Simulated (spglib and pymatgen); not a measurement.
**CeGa in Cmcm**

```cif
data_Ce4Ga4
_chemical_formula_sum 'Ce4 Ga4'
_space_group_name_H-M_alt 'Cmcm'
_space_group_IT_number 63
_space_group_name_Hall '-C 2c 2'
_cell_length_a 4.45920
_cell_length_b 11.30609
_cell_length_c 4.17855
_cell_angle_alpha 90.000
_cell_angle_beta 90.000
_cell_angle_gamma 90.000
loop_
_atom_site_label
_atom_site_type_symbol
_atom_site_symmetry_multiplicity
_atom_site_Wyckoff_symbol
_atom_site_fract_x
_atom_site_fract_y
_atom_site_fract_z
_atom_site_occupancy
Ce1 Ce 4 c 0.00000 0.14341 0.25000 1
Ga1 Ga 4 c 0.00000 0.43262 0.25000 1
```

**Question.** Describe the stacking of atomic layers parallel to (001) and the surface mesh of an ideal cut.

**Answer.** Surface mesh 4.459 Å × 6.077 Å, angle 111.5°, area 25.21 Å². The stacking repeats (up to a lateral shift) every 4.179 Å. Layers (atoms within 0.1 Å grouped), per mesh:

```tsv
layer	height (Å)	atoms	gap to next (Å)
1	0.00	Ce Ga	2.09
2	2.09	Ce Ga	2.09
```

Coordinates from mp-1018276 of the Materials Project (computed, not measured). Worked out with spglib and pymatgen to 0.01 Å.
